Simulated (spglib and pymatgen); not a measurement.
Ho₂NiSb₄ in P-4m2

Space group P-4m2 (No. 115); a = b = 4.304 Å, c = 9.285 Å, α = β = γ = 90.00°

```csv
atom,site,symmetry,x,y,z
Ho,2g,2mm.,0.5000,0.0000,0.2346
Ni,1b,-4m2,0.5000,0.5000,0.0000
Sb,1c,-4m2,0.5000,0.5000,0.5000
Sb,1d,-4m2,0.0000,0.0000,0.5000
Sb,2g,2mm.,0.0000,0.5000,0.1292
```

**Question.** Do the factor-group analysis of the Γ-point phonons.

**Answer.** Point group -42m, 7 atoms in the primitive cell, 21 modes. Γ = 2A1 + 5B2 + 7E. Acoustic: B2 + E. IR active: 4B2 + 6E. Raman active: 2A1 + 4B2 + 6E. Silent: none. (Labels as in phonopy's character tables, standard setting.)

Structure: Materials Project mp-1223952, relaxed with DFT. (spglib and pymatgen; tolerance 0.01 Å.)
